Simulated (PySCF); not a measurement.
Gas-phase reaction: 2 CF4 → C2F6 + 2 F

Energies from PySCF, thermal terms from the rigid-rotor harmonic-oscillator model, ideal gas at 1 bar. † marks an energy on the PBE0/def2-TZVP geometry and frequencies. Open shells (unrestricted): F (multiplicity 2, electronic degeneracy 6); the rest are closed-shell singlets. Spin-orbit splitting is ignored; it lowers the true energy and changes the entropy of F. The harmonic model lacks anharmonicity and excited electronic states, which grow with temperature; levels with a mode under 35 cm⁻¹ are left out. Internal rotation in C2F6 is treated as a harmonic vibration of one conformer, which makes the entropy rough.

```json
[
 {"level": "BLYP/def2-TZVP†", "ΔE electronic, kJ": "695", "ΔH°(298 K), kJ": "689", "ΔS°(298 K), J/K": "130", "ΔG°(800 K), kJ": "580"},
 {"level": "PBE0/def2-QZVP†", "ΔE electronic, kJ": "685", "ΔH°(298 K), kJ": "679", "ΔS°(298 K), J/K": "130", "ΔG°(800 K), kJ": "570"},
 {"level": "r2SCAN/def2-TZVP†", "ΔE electronic, kJ": "692", "ΔH°(298 K), kJ": "687", "ΔS°(298 K), J/K": "130", "ΔG°(800 K), kJ": "577"},
 {"level": "LDA/def2-TZVP†", "ΔE electronic, kJ": "864", "ΔH°(298 K), kJ": "858", "ΔS°(298 K), J/K": "130", "ΔG°(800 K), kJ": "749"},
 {"level": "ωB97M-V/def2-TZVP†", "ΔE electronic, kJ": "690", "ΔH°(298 K), kJ": "684", "ΔS°(298 K), J/K": "130", "ΔG°(800 K), kJ": "575"}
]
```
ΔH° is lowest at PBE0/def2-QZVP† and highest at LDA/def2-TZVP†. No reference value is set beside these.
